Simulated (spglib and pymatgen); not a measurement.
```cif
data_Cu4Mn2Se8Sn2
_chemical_formula_sum 'Mn2 Cu4 Sn2 Se8'
_space_group_name_H-M_alt 'I-42m'
_space_group_IT_number 121
_space_group_name_Hall 'I -4 2'
_cell_length_a 5.79470
_cell_length_b 5.79470
_cell_length_c 11.48282
_cell_angle_alpha 90.000
_cell_angle_beta 90.000
_cell_angle_gamma 90.000
loop_
_atom_site_label
_atom_site_type_symbol
_atom_site_symmetry_multiplicity
_atom_site_Wyckoff_symbol
_atom_site_fract_x
_atom_site_fract_y
_atom_site_fract_z
_atom_site_occupancy
Mn1 Mn 2 a 0.00000 0.00000 0.00000 1
Cu1 Cu 4 d 0.00000 0.50000 0.25000 1
Sn1 Sn 2 b 0.00000 0.00000 0.50000 1
Se1 Se 8 i 0.25813 0.25813 0.36400 1
```

**Question.** How many optical modes are there at Γ, of which symmetry, and which show in IR and Raman spectra?

**Answer.** Point group -42m, 8 atoms in the primitive cell, 24 modes. Γ = 2A1 + A2 + 2B1 + 5B2 + 7E. Acoustic: B2 + E. IR active: 4B2 + 6E. Raman active: 2A1 + 2B1 + 4B2 + 6E. Silent: A2. (Labels as in phonopy's character tables, standard setting.)

The structure is the DFT-relaxed one (GGA, GGA+U or r2SCAN) of Materials Project entry mp-22400. Analysis: spglib and pymatgen, 0.01 Å.
